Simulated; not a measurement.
Input (CCSD(T)/6-31G):

Input for the program:
```yaml
crystal:
  periodic: [false, false, false]
  atoms:
    - {symbol: C, position_ang: [-0.20275196, -1.77438383, -0.11775255]}
    - {symbol: C, position_ang: [0.88075420, -1.24765456, -0.99248390]}
    - {symbol: C, position_ang: [1.79426889, -0.19679180, -0.31804729]}
    - {symbol: C, position_ang: [1.16520318, 1.18175422, -0.16155439]}
    - {symbol: S, position_ang: [-0.31328909, 1.29257381, 0.89678671]}
    - {symbol: C, position_ang: [-1.53058218, 0.40034018, -0.12420632]}
    - {symbol: C, position_ang: [-1.52628402, -1.11677877, 0.06779840]}
    - {symbol: H, position_ang: [-0.00995590, -2.68413462, 0.43703197]}
    - {symbol: H, position_ang: [0.46519758, -0.80296856, -1.90540239]}
    - {symbol: H, position_ang: [1.51258501, -2.07901642, -1.31510893]}
    - {symbol: H, position_ang: [2.69798940, -0.08144484, -0.92720771]}
    - {symbol: H, position_ang: [2.10965633, -0.56950852, 0.65886919]}
    - {symbol: H, position_ang: [1.87789430, 1.86778461, 0.29940679]}
    - {symbol: H, position_ang: [0.90741727, 1.59612225, -1.13993264]}
    - {symbol: H, position_ang: [-2.50533770, 0.80653306, 0.14831612]}
    - {symbol: H, position_ang: [-1.35337279, 0.67365638, -1.16597918]}
    - {symbol: H, position_ang: [-2.27000864, -1.54032381, -0.62961663]}
    - {symbol: H, position_ang: [-1.90308800, -1.34679287, 1.06851215]}
basis:
  gaussian:
    orbitals: 6-31G
magnetization: {spin_polarized: true, initial_magnetization: 1}
correlation: {method: ccsd_t, electrons: outside_noble_gas}
```

Output:

```
Functional definition: HF
integrals: 0.21 GiB planned
1254 factors; integrals over basis functions are off by at most 1.9e-4 eV
0.64 GiB of device memory are held for the factors and their scratch space
mean field: 0.50 GiB planned
mean field evaluation 1: about -17166.0983 eV, gradient 2.0e1 eV
mean field evaluation 2: about -17166.0944 eV, gradient 2.0e1 eV
mean field evaluation 4: about -17169.0009 eV, gradient 2.4e0 eV
mean field evaluation 8: about -17169.0587 eV, gradient 4.9e-4 eV
mean field evaluation 16: about -17169.0093 eV, gradient 2.4e0 eV
mean field evaluation 32: about -17169.0582 eV, gradient 4.0e-5 eV
mean field -17169.05820921 eV, -630.9512515828 hartree, gradient 2.4e-6 eV, S^2 0.765328; 1 other end points of the search recorded, 0 dependent functions left out
11 core orbitals not correlated
reference -17169.05820921 eV, -630.9512515828 hartree; 21, 20 occupied and 57, 58 virtual orbitals, 1254 factors
second order -15.69291807 eV of doubles, -0.00000000 eV of singles
coupled cluster: 1.30 GiB planned
cycle   1  -17.00977740 eV  change    -1.3e0 eV  update   9.8e-2
cycle   2  -17.64384042 eV  change   -6.3e-1 eV  update   3.4e-2
cycle   3  -17.76033833 eV  change   -1.2e-1 eV  update   1.2e-2
cycle   4  -17.76754805 eV  change   -7.2e-3 eV  update   4.1e-3
cycle   5  -17.76816444 eV  change   -6.2e-4 eV  update   1.6e-3
cycle   6  -17.76810464 eV  change    6.0e-5 eV  update   5.8e-4
cycle   7  -17.76806361 eV  change    4.1e-5 eV  update   2.1e-4
cycle   8  -17.76807757 eV  change   -1.4e-5 eV  update   7.0e-5
cycle   9  -17.76808101 eV  change   -3.4e-6 eV  update   2.7e-5
perturbative correction -0.45948032 eV, -0.0168855904 hartree
Total energy: -17187.28577054 eV, -631.6211021065 hartree
```

It need not be the lowest isomer of its formula.
